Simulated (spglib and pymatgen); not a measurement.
**Li₃NdSb₂ structure problem**

This cell was written in a non-standard basis with a shifted origin.

```
CELL_PARAMETERS angstrom
     -6.88980     3.97783     7.34570
      4.59320     0.00000     0.00000
      4.59320     0.00000    -7.34570
ATOMIC_POSITIONS crystal
  Li 0.76899 0.49491 0.61908
  Li 0.43566 0.97490 0.13909
  Li 0.10233 0.01491 0.09907
  Nd 0.76899 0.99491 0.11908
  Sb 0.10233 0.40610 0.70788
  Sb 0.43566 0.58371 0.53028
```

Problem. What is the symmetry of this crystal? Give space group, standard cell and sites.

Solution. Trigonal, point group -3m, Pearson symbol hP6; the primitive cell holds 6 atoms. Sites, in one of the equivalent choices of origin:

Space group P-3m1 (No. 164); a = b = 4.593 Å, c = 7.346 Å, α = β = 90.00°, γ = 120.00°

```tsv
atom	site	symmetry	x	y	z
Li	1b	-3m.	0.0000	0.0000	0.5000
Li	2d	3m.	0.6667	0.3333	0.3533
Nd	1a	-3m.	0.0000	0.0000	0.0000
Sb	2d	3m.	0.3333	0.6667	0.2555
```

The structure is the DFT-relaxed one (GGA, GGA+U or r2SCAN) of Materials Project entry mp-1018769. Worked out with spglib and pymatgen to 0.01 Å.
